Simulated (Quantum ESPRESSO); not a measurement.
An isovalent swap in CaSe: field gradients

Host, cell and atoms relaxed with PBE and no dispersion term (field gradients by PBE PAW (JTH datasets; density from pw.x of a modified build of Quantum ESPRESSO, gradients reconstructed from it by a script), 20 Ha, k-mesh 4×4×4 through Γ):

| site | site symmetry | Vzz (10²¹ V/m²) | η_Q | ∣C_Q∣ (MHz) |
|---|---|---|---|---|
| Ca (atoms 1, 3, 5, 7) | m-3m | 0 | – | 0 (⁴³Ca) |
| Se (atoms 2, 4, 6, 8) | m-3m | 0 | – | – |

Its cell: a = 5.9556 Å, b = 5.9556 Å, c = 5.9556 Å, α = 90.00°, β = 90.00°, γ = 90.00°.

Changed cell (atom 2 is the new one; 20 Ha, k-mesh 4×4×4 through Γ):

```xyz
8
Lattice="6.0787 0.0000 0.0000 0.0000 6.0787 0.0000 0.0000 0.0000 6.0787" Properties=species:S:1:pos:R:3 pbc="T T T"
Ca     0.0000     0.0000     0.0000
Te     3.0393     0.0000     0.0000
Ca     0.0000     3.0393     3.0393
Se     3.0393     3.0393     3.0393
Ca     3.0393     0.0000     3.0393
Se     0.0000     0.0000     3.0393
Ca     3.0393     3.0393     0.0000
Se     0.0000     3.0393     0.0000
```
The cell was made here from a computed Materials Project entry: one of 4 Se replaced by Te, cell and atoms relaxed (PBE without dispersion, pw.x of Quantum ESPRESSO, symmetry kept). The parent is CaSe in Fm-3m; whether this form has been observed was not checked. The swapped cell is a model, not a known phase. Stability against distortions was not tested.

Quadrupole moments taken as inputs (sizes, barn, from the tables of PySCF and pymatgen): ⁴³Ca 0.0408.

Principal values are ordered |Vxx| ≤ |Vyy| ≤ |Vzz|, η = (Vxx − Vyy)/Vzz, and C_Q = eQVzz/h is given by its size. Cores are frozen. Ca had no test against all-electron runs. Static lattice: thermal averaging is not included.

### Question
What do the sites of the changed cell show?

### Answer
```
site                 distance to atom 2 (Å)  Vzz (10²¹ V/m²)   η_Q  ∣C_Q∣ (MHz)
-------------------  ----------------------  ---------------  ----  -----------
Ca1 (atoms 1, 5, 7)                    3.04            -0.69  0.00         0.68
Te (atom 2)                               –                0     –            –
Ca2 (atom 3)                           5.26                0     –            0
Se (atoms 4, 6, 8)                     4.30        under 0.2     –            –
```
The swap repeats in every cell, so this is an ordered compound and not a dilute impurity.
